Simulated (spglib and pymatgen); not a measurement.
BaCeO$_{3}$: trigonal, a = 6.2869 Å, b = 6.2869 Å, c = 15.1138 Å, α = 90.00°, β = 90.00°, γ = 120.00°.

Problem. Give the spacings of the planes (-1 1 2) and (1 2 -2) and the angle between them.

Solution. d(-1 1 2) = 4.417 Å, d(1 2 -2) = 1.986 Å, angle between normals 90.3°; both lie in the zone [-2 0 -1].

Problem. Compute d for (103) and (221) and their interplanar angle.

Solution. d(103) = 3.698 Å, d(221) = 1.563 Å, angle between normals 48.6°; both lie in the zone [-6 5 2].

Problem. Give the spacings of the planes (-1 -1 2) and (103) and the angle between them.

Solution. d(-1 -1 2) = 2.902 Å, d(103) = 3.698 Å, angle between normals 105.1°; both lie in the zone [-3 5 1].

Structure: Materials Project mp-4900, relaxed with DFT. Worked out with spglib and pymatgen to 0.01 Å.
